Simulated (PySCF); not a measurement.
Gas-phase reaction: SiH2 = Si + H2

Computed with PySCF (xtb for GFN2) and rigid-rotor harmonic-oscillator thermochemistry at 1 bar. 'Table' is the NASA 1993 thermochemical table (part measured, part estimated). † marks an energy on the PBE0/def2-TZVP geometry and frequencies; other levels use their own. MP2 freezes the core. 6-31G* has spherical d functions here. Open shells (unrestricted): Si (multiplicity 3, electronic degeneracy 9); the rest are closed-shell singlets. GFN2 has no spin-polarisation term. Spin-orbit splitting is ignored; it lowers the true energy and changes the entropy of Si. B3LYP is the form with VWN-RPA correlation. For this reaction the table lies outside the span of B3LYP, CCSD(T), M06-2X, MP2, PBE0, r2SCAN, ωB97M-V, ωB97X-V in their largest bases here; which side is off was not settled. MP2 isn't extrapolated to the basis-set limit; its ΔH°(298 K) is 158.7 kJ in def2-SVP and 169.5 kJ in def2-TZVPP. The harmonic model lacks anharmonicity and excited electronic states, which grow with temperature; levels with a mode under 35 cm⁻¹ are left out. The table's entry may be an old estimate for SiH2 (not checked at source).

```csv
level,"ΔH°(298 K), kJ",minus table,"ΔG°(1400 K), kJ"
table,204.7,-,71.3
B3LYP/6-31G*,174.3,-30.4,35.9
B3LYP/def2-TZVP†,183.0,-21.7,44.6
GFN2-xTB,305.5,100.8,165.4
HF/def2-TZVP†,112.4,-92.3,-26.0
M06-2X/def2-TZVP†,189.7,-15.0,51.3
MP2/def2-TZVPP†,169.5,-35.2,31.1
PBE0/def2-TZVP,180.4,-24.3,42.0
LDA/def2-TZVP†,223.0,18.3,84.6
ωB97M-V/def2-TZVP†,197.4,-7.3,59.0
```
